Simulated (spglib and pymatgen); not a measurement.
# NaTi2(PO4)3: one structure

An unreduced description of a crystal follows.

```yaml
crystal:
  lattice:
    - [3.17173, 6.74811, -9.86330]
    - [-0.51320, -0.96801, -8.79956]
    - [-3.48774, 6.98068, 3.65438]
  atoms:
    - { symbol: Na, position: [0.12179, 0.88963, 0.18967] }
    - { symbol: Na, position: [0.62179, 0.88963, 0.18967] }
    - { symbol: O, position: [0.04478, 0.70337, 0.98673] }
    - { symbol: O, position: [0.34184, 0.43286, 0.39261] }
    - { symbol: O, position: [0.54478, 0.70337, 0.20635] }
    - { symbol: O, position: [0.33530, 0.09795, 0.60853] }
    - { symbol: O, position: [0.83530, 0.09795, 0.97914] }
    - { symbol: O, position: [0.25415, 0.83545, 0.77082] }
    - { symbol: O, position: [0.61882, 0.31443, 0.82500] }
    - { symbol: O, position: [0.40174, 0.34641, 0.84939] }
    - { symbol: O, position: [0.40829, 0.68132, 0.40021] }
    - { symbol: O, position: [0.19880, 0.07590, 0.39261] }
    - { symbol: O, position: [0.98943, 0.94382, 0.60853] }
    - { symbol: O, position: [0.75415, 0.83545, 0.55434] }
    - { symbol: O, position: [0.11882, 0.31443, 0.97914] }
    - { symbol: O, position: [0.62476, 0.46484, 0.55434] }
    - { symbol: O, position: [0.68213, 0.56602, 0.84939] }
    - { symbol: O, position: [0.90829, 0.68132, 0.77082] }
    - { symbol: O, position: [0.18213, 0.56602, 0.20635] }
    - { symbol: O, position: [0.84184, 0.43286, 0.52996] }
    - { symbol: O, position: [0.12476, 0.46484, 0.40021] }
    - { symbol: O, position: [0.06146, 0.21325, 0.17300] }
    - { symbol: O, position: [0.48943, 0.94382, 0.82500] }
    - { symbol: O, position: [0.56146, 0.21325, 0.52996] }
    - { symbol: O, position: [0.69880, 0.07590, 0.17300] }
    - { symbol: O, position: [0.90174, 0.34641, 0.98673] }
    - { symbol: P, position: [0.58459, 0.17684, 0.68967] }
    - { symbol: P, position: [0.65900, 0.60242, 0.68967] }
    - { symbol: P, position: [0.37179, 0.88963, 0.40247] }
    - { symbol: P, position: [0.87179, 0.88963, 0.97688] }
    - { symbol: P, position: [0.08459, 0.17684, 0.97688] }
    - { symbol: P, position: [0.15900, 0.60242, 0.40247] }
    - { symbol: Ti, position: [0.26639, 0.31126, 0.90049] }
    - { symbol: Ti, position: [0.47720, 0.46801, 0.47886] }
    - { symbol: Ti, position: [0.76639, 0.31126, 0.90049] }
    - { symbol: Ti, position: [0.97720, 0.46801, 0.47886] }
```

### Question
What is the symmetry of this crystal? Give space group, standard cell and sites.

### Answer
Trigonal, point group -3m, Pearson symbol hR36; the primitive cell holds 36 atoms. Sites, in one of the equivalent choices of origin:

Space group R-3c, hexagonal axes (No. 167); a = 8.617 Å, b = 8.617 Å, c = 22.022 Å, α = 90.00°, β = 90.00°, γ = 120.00°

```csv
atom,site,symmetry,x,y,z
Na,6b,-3.,0.0000,0.0000,0.0000
Ti,12c,3.,0.0000,0.0000,0.1446
P,18e,.2,0.2872,0.2872,0.2500
O,36f,1,0.1922,0.0274,0.0878
O,36f,1,0.1749,0.1957,0.1927
```

Coordinates from mp-6761 of the Materials Project (computed, not measured). (spglib and pymatgen; tolerance 0.01 Å.)
